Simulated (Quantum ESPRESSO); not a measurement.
Field gradients of Zr₂SN₂ from the PAW reconstruction of the field gradient on a scalar-relativistic PBE ground state (a modified build of Quantum ESPRESSO, JTH datasets), 25 Ha, k-mesh 7×7×4 through Γ:

```
CELL_PARAMETERS angstrom
      3.61981     0.00000     0.00000
     -1.80990     3.13485     0.00000
      0.00000     0.00000     6.43816
ATOMIC_POSITIONS crystal
  Zr 0.66667 0.33333 0.29584
  Zr 0.33333 0.66667 0.70416
  S  0.00000 0.00000 0.00000
  N  0.33333 0.66667 0.36567
  N  0.66667 0.33333 0.63433
```
The geometry is a computed Materials Project entry, not a measured one. It is Zr2SN2 in P-3m1; whether this form has been observed was not checked. Stability against distortions was not tested. The run has no spin polarisation.

Vzz is the sum of three terms, each taken along its main axis: the smooth valence density, the ions (nucleus and frozen core) with the augmentation charges of all other spheres, and the all-electron minus smooth density in the atom's own sphere. The split hangs on the datasets.  Cores are frozen. Against all-electron runs on small test molecules, this scheme's |Vzz| missed by −3 % on S, under 1 % on N. Zr had no test against all-electron runs.

```
site             smooth valence density  ions and other spheres  own sphere  Vzz (a.u.)
---------------  ----------------------  ----------------------  ----------  ----------
Zr (atoms 1, 2)                   0.052                  -0.054           …           …
S (atom 3)                       -0.176                   0.189           …           …
N (atoms 4, 5)                    0.124                  -0.145           …           …
```

Fill in the missing entries.


- Zr (atoms 1, 2), own sphere: 0.455
- Zr (atoms 1, 2), Vzz (a.u.): 0.453
- S (atom 3), own sphere: 0.245
- S (atom 3), Vzz (a.u.): 0.258
- N (atoms 4, 5), own sphere: -0.022
- N (atoms 4, 5), Vzz (a.u.): -0.043
